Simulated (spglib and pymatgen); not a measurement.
Space group Pnnm (No. 58); a = 4.4787 Å, b = 4.5295 Å, c = 3.0375 Å, α = 90.00°, β = 90.00°, γ = 90.00°

```csv
atom,site,symmetry,x,y,z
V,2b,..2/m,0.0000,0.0000,0.5000
O,4g,..m,0.7903,0.1917,0.0000
```

Problem. Decompose the zone-centre vibrations into irreducible representations and say which are IR or Raman active.

Solution. Point group mmm, 6 atoms in the primitive cell, 18 modes. Γ = 2Ag + 2B1g + B2g + B3g + 2Au + 2B1u + 4B2u + 4B3u. Acoustic: B1u + B2u + B3u. IR active: B1u + 3B2u + 3B3u. Raman active: 2Ag + 2B1g + B2g + B3g. Silent: 2Au. (Labels as in phonopy's character tables, standard setting.)

Coordinates from mp-547074 of the Materials Project (computed, not measured). Analysis: spglib and pymatgen, 0.01 Å.
